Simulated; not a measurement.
A geometry optimisation was started from the structure below. [Ge(Me)4]+, multiplicity 4.

```xyz
17

C     -0.2152    -1.0666    -1.6811
Ge     0.0092    -0.0160     0.0154
C     -0.0338     1.9425    -0.4159
C     -1.4783    -0.4588     1.2837
C      1.7555    -0.3970     0.8218
H     -1.1602    -0.8583    -2.1248
H     -0.1720    -2.1462    -1.4396
H      0.5758    -0.8213    -2.3723
H      0.2698     2.5344     0.3920
H     -1.0954     2.2594    -0.6370
H      0.5347     2.2013    -1.2902
H     -2.4332    -0.2203     0.7951
H     -1.4592    -1.4697     1.5230
H     -1.3902     0.0934     2.1805
H      1.8461    -1.5085     1.0608
H      2.5612    -0.1765     0.1334
H      1.8853     0.1082     1.7550
```
Charge +1, spin multiplicity 4.

The numbers are results of PBE0/def2-TZVP, unrestricted as run, not measurements.

After 50 energy evaluations the energy has fallen by 125.4 kcal/mol and it ends as a complex of C2H6Ge + CH3 + CH3 (closest contact H13···H17 2.6 Å, total charge +1). Against the intended bonding: No longer counted as bonds: C1–Ge2 (2.01 → 2.64 Å), Ge2–C4 (2.00 → 2.68 Å). The end point (C1): minimum of the loosely bound pieces.

Final geometry:
```xyz
17

C      0.7491    -0.8006    -2.4450
Ge    -0.4062    -0.3477    -0.1192
C     -0.6101     1.5420    -0.5971
C     -1.4394     0.2198     2.2849
C      1.2175    -1.0382     0.7384
H     -0.1937    -0.7174    -2.9750
H      1.1172    -1.7888    -2.1959
H      1.4590     0.0145    -2.5182
H      0.2867     2.0719    -0.2671
H     -1.4942     1.9506    -0.1082
H     -0.7275     1.6316    -1.6773
H     -2.4181     0.4434     1.8758
H     -1.2633    -0.7702     2.6893
H     -0.8181     1.0401     2.6238
H      1.2588    -2.1235     0.6604
H      2.0776    -0.5846     0.2412
H      1.2048    -0.7429     1.7891
```

At this level the state lies 80.4 kcal/mol above the end found at multiplicity 2. At the end point <S²> = 3.76. Which piece holds the charge and spin is not read from the run. Distances between the pieces and their soft modes are only loosely converged. Bonds are judged by distance (1.2 times the sum of covalent radii, 1.32 for bridging hydrogen, 1.5 where pieces are held stiffly; atoms across a flat four-ring of two O, N, S or halogen bridges, and doubly bridged s-block atoms, are not joined).
